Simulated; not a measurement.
A thermal frame of composition Cu11Sn, cell Cu44Sn4, first heated far above this temperature, then brought to it [in the run: it was liquid; mean temperature 1346 K (target 1300 K); density 7.71 g/cm³, volume +5 % from the start cell's; mean pressure 0.8 GPa against a target of 0], from MD with PBE at 1300 K. Computed with PBE (plane waves, PAW).

| Quantity | Value |
|---|---|
| plane-wave cutoff | 420 eV |
| k-points | one point, (1/4, 1/4, 1/4) |
| Fermi-Dirac width | 0.112 eV |
| spin | not polarised; no spin-orbit coupling |

A check of the k-sampling: on the last frame of the same run a denser mesh moved the PBE forces by 0.064 eV/Å rms, the static pressure by -0.09 GPa and the free energy by -2 meV/atom.

```xyz
48
Lattice="8.8982 0.0000 0.0000 0.0000 8.8982 0.0000 0.0000 0.0000 8.8982" Properties=species:S:1:pos:R:3:forces:R:3 pbc="T T T"
Cu   -2.7592    4.7271   -2.4753   0.425  -0.374   0.220
Cu   -2.8163    6.4159    1.5735   0.062  -0.324   0.305
Cu   -0.8403    0.9526    5.3392   1.358   2.967  -0.918
Cu    2.2248    5.6235   -0.3609  -0.644   0.307  -0.196
Cu    3.4777    0.2458    5.2546   0.549  -0.397  -0.152
Cu    4.1933    5.2961    3.3253   0.373   0.366   0.243
Cu    0.0087    3.0414    6.8636  -0.813  -0.612   0.624
Cu    5.7171    2.6064    8.0308   0.635  -0.599   0.008
Cu    8.9686    6.7826    3.4927   0.050  -0.557  -0.330
Cu   -0.2355    4.3504    4.8840   0.663   0.086  -0.628
Cu    3.3855    1.9250    3.1392  -0.624   0.990  -0.175
Cu    2.5872    6.8230    2.2069   0.011  -0.748   0.103
Cu    1.8168    1.9070    5.3262  -1.385  -0.483   0.450
Cu    2.1161   -0.6279    0.4530  -0.319  -0.361  -0.386
Cu    9.6749    3.3409    9.3573  -0.921   2.722  -0.597
Cu    2.1955    5.7463    4.5651  -0.235   0.319  -0.151
Cu    0.0513    1.7961    3.1747   0.594   1.340   0.881
Cu    4.5969    4.6624    8.4977   0.312   1.053   0.156
Cu    8.0837   -0.1723    7.2495   0.837  -0.828   0.159
Cu    7.2042    2.5623    1.8509  -0.901  -0.283   0.183
Cu    8.2984   -7.2833    0.0422  -0.282  -0.670  -0.341
Cu   -0.3906    7.1157    0.4060   1.057  -0.965   0.196
Cu   -2.1595    6.7043    7.8426  -1.015  -1.452  -0.799
Cu    7.1455   -0.9156    4.7515  -0.794  -1.851  -0.807
Cu    1.9879    4.2141    6.4059   0.311   0.136   0.091
Cu    6.7187    5.5055    3.9162  -0.569   1.849   0.126
Cu   -0.0362   -0.1452    2.0922  -0.633  -0.500  -0.939
Cu    6.9746    4.4378    9.1850   0.439   0.123  -0.627
Cu    4.9460    3.5418   10.8197   1.045  -0.607  -0.474
Cu    2.0062    1.6872    1.0929   0.528  -0.744   2.288
Cu    4.0224    9.6312    7.7479   0.070  -1.316  -0.076
Cu    8.2439    4.6020    2.3914   0.732   0.241  -0.155
Cu    4.2157   -1.8669    8.6509   0.083   0.646   0.213
Cu    4.1532    9.5728    1.3618   0.778  -0.659  -0.476
Cu    2.0128    0.1239    3.1344  -0.071  -0.766   0.272
Cu    1.5809    1.1915   -1.0233  -0.917  -0.384  -2.300
Cu    3.2540    2.8312   -0.6949  -0.695   0.903   0.257
Cu    5.5540   10.3333    3.4647   1.324  -1.217  -0.132
Cu    6.5877    3.3011    4.3862   0.378  -0.950  -0.032
Cu    4.7933    7.9567   12.1274  -0.114  -0.335   0.025
Cu    2.7723    4.2769    1.5466  -0.260   0.122   0.070
Cu   -0.2393    5.6402    6.8162   0.453   0.285   0.721
Cu   -3.0684    9.5767    6.0795  -0.144  -0.026   0.185
Cu    1.7915    3.5599    3.6982  -0.361   0.874  -0.689
Sn    1.2289    7.8743   -3.2598  -0.528   0.369   0.430
Sn   -2.4571    8.7623    9.1079  -1.579   1.372   1.321
Sn    4.2166    2.8319    5.3292   0.618   1.298   1.537
Sn    4.6631    6.8492    5.7670   0.114  -0.358   0.316
```

```json
{
  "free energy on this k-sampling (the code's own zero, frozen cores included)": "-315589.4 eV",
  "static pressure (no kinetic part)": "-0.10 GPa",
  "rms_force_component": "0.801 eV/Å",
  "largest_force": "3.39 eV/Å on atom 3"
}
```
